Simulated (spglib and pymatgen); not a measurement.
Space group C2/c (No. 15); a = 12.3645 Å, b = 5.1130 Å, c = 16.0728 Å, α = 90.00°, β = 105.75°, γ = 90.00°

```csv
atom,site,symmetry,x,y,z
Dy,8f,1,0.1187,0.2513,0.0365
Te,8f,1,0.3782,0.2205,0.3009
Te,8f,1,0.1279,0.2814,0.3735
O,8f,1,0.1472,0.0563,0.1673
O,8f,1,0.0241,0.5820,0.0960
O,8f,1,0.2528,0.0640,0.3729
O,8f,1,0.0704,0.1095,0.4550
O,8f,1,0.2921,0.0439,0.0535
O,4e,2,0.0000,0.1498,0.7500
```

Problem. With the formal charges Dy +3, Te +4, O -2, give the electrostatic site potentials and the Ewald energy per formula unit.

Solution. Ewald energy -649.24 eV per Dy2Te4O11 (-62642 kJ/mol). Potentials: Dy (8f) -37.50 V, Te (8f at 0.378, 0.220, 0.301) -36.36 V, Te (8f at 0.128, 0.281, 0.373) -39.51 V, O (8f at 0.147, 0.056, 0.167) 24.06 V, O (8f at 0.024, 0.582, 0.096) 20.70 V, O (8f at 0.253, 0.064, 0.373) 22.36 V, O (8f at 0.070, 0.110, 0.455) 17.10 V, O (8f at 0.292, 0.044, 0.054) 17.95 V, O (4e) 28.92 V (zero of potential: the cell average). This is the point-charge term alone, without repulsion, polarisation or covalency.

Structure: Materials Project mp-510342, relaxed with DFT. Analysis: spglib and pymatgen, 0.01 Å.
